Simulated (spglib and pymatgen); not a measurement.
K$_{2}$Se$_{2}$O$_{7}$ in C2/c

Space group C2/c (No. 15); a = 12.829 Å, b = 7.541 Å, c = 7.490 Å, α = 90.00°, β = 93.41°, γ = 90.00°

```
atom  site  symmetry       x       y       z
----  ----  --------  ------  ------  ------
K       8f         1  0.3537  0.1473  0.1352
Se      8f         1  0.1060  0.1792  0.3711
O       8f         1  0.0547  0.7005  0.0239
O       8f         1  0.1618  0.3029  0.2260
O       8f         1  0.1755  0.0115  0.4432
O       4e         2  0.0000  0.0648  0.2500
```

### Question
Expand the sites to the full conventional cell.

### Answer
44 atoms, in fractional coordinates:

```tsv
atom	x	y	z
K	0.1463	0.3527	0.8648
K	0.1463	0.6473	0.3648
K	0.3537	0.1473	0.1352
K	0.3537	0.8527	0.6352
K	0.6463	0.1473	0.3648
K	0.6463	0.8527	0.8648
K	0.8537	0.3527	0.6352
K	0.8537	0.6473	0.1352
Se	0.1060	0.1792	0.3711
Se	0.1060	0.8208	0.8711
Se	0.3940	0.3208	0.6289
Se	0.3940	0.6792	0.1289
Se	0.6060	0.3208	0.8711
Se	0.6060	0.6792	0.3711
Se	0.8940	0.1792	0.1289
Se	0.8940	0.8208	0.6289
O	0.0547	0.2995	0.5239
O	0.0547	0.7005	0.0239
O	0.4453	0.2005	0.4761
O	0.4453	0.7995	0.9761
O	0.5547	0.2005	0.0239
O	0.5547	0.7995	0.5239
O	0.9453	0.2995	0.9761
O	0.9453	0.7005	0.4761
O	0.1618	0.3029	0.2260
O	0.1618	0.6971	0.7260
O	0.3382	0.1971	0.7740
O	0.3382	0.8029	0.2740
O	0.6618	0.1971	0.7260
O	0.6618	0.8029	0.2260
O	0.8382	0.3029	0.2740
O	0.8382	0.6971	0.7740
O	0.1755	0.0115	0.4432
O	0.1755	0.9885	0.9432
O	0.3245	0.4885	0.5568
O	0.3245	0.5115	0.0568
O	0.6755	0.4885	0.9432
O	0.6755	0.5115	0.4432
O	0.8245	0.0115	0.0568
O	0.8245	0.9885	0.5568
O	0.0000	0.0648	0.2500
O	0.0000	0.9352	0.7500
O	0.5000	0.4352	0.7500
O	0.5000	0.5648	0.2500
```

Coordinates from mp-1190160 of the Materials Project (computed, not measured). (spglib and pymatgen; tolerance 0.01 Å.)
